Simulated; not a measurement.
Spin states of [C3H9SiTe]+, started from a rough xTB geometry. Each multiplicity (1, 3) was relaxed separately from this start (or a copy with other small noise):

```xyz
14

C     -0.2880     1.8135    -0.4175
Si     0.0394     0.0308     0.1987
C      1.5812    -0.8355    -0.6424
C     -1.4694    -1.0782     0.5082
Te     0.9939     0.5268     2.7272
H     -0.6854     1.8100    -1.4310
H     -1.0695     2.2864     0.1925
H      0.5589     2.4100    -0.4462
H      2.5069    -0.3022    -0.4443
H      1.6945    -1.8633    -0.2518
H      1.4086    -0.8902    -1.7436
H     -1.8668    -1.4223    -0.4055
H     -1.1780    -1.9714     1.1084
H     -2.2263    -0.5146     1.0473
```

Charge 1. Energies are electronic, without zero-point terms. Only these multiplicities were tried. The multiplicity alone is fixed; the spatial state is the one that the search reached.

Results with B3LYP (VWN5)/def2-TZVP with def2 ECPs (unrestricted):

| state | ΔE (kcal/mol) | <S²> | point group | bonding | Hessian |
|---|---|---|---|---|---|
| broken-symmetry M_S = 0 state | 6.5 | 1.01 | C3v | same bonds | minimum |
| triplet | 0.0 | 2.00 | C3v | same bonds | minimum |

- broken-symmetry M_S = 0 state: Bonds (Å): C1–Si2 1.864, C1–H6 1.096, C1–H7 1.091, C1–H8 1.091, Si2–C3 1.864, Si2–C4 1.864, Si2–Te5 2.683, C3–H9 1.091 (the first ones only); angles (°): Si2–C1–H6 107.0, Si2–C1–H7 112.8, Si2–C1–H8 112.8, H6–C1–H7 107.5, H6–C1–H8 107.5, H7–C1–H8 109.1, C1–Si2–C3 114.9, C1–Si2–C4 114.9 (the first ones only).
- triplet: Bond lengths (Å): C1–Si2 1.863, C1–H6 1.096, C1–H7 1.091, C1–H8 1.091, Si2–C3 1.863, Si2–C4 1.863, Si2–Te5 2.696, C3–H9 1.091 (the first ones only); angles (°): Si2–C1–H6 107.2, Si2–C1–H7 112.8, Si2–C1–H8 112.7, H6–C1–H7 107.4, H6–C1–H8 107.4, H7–C1–H8 109.1, C1–Si2–C3 115.0, C1–Si2–C4 115.1 (the first ones only).

Spin–orbit coupling is left out, which matters for heavy atoms.
broken-symmetry M_S = 0 state: With <S²> = 1.01, this M_S = 0 solution mixes singlet and triplet and is not a pure singlet.
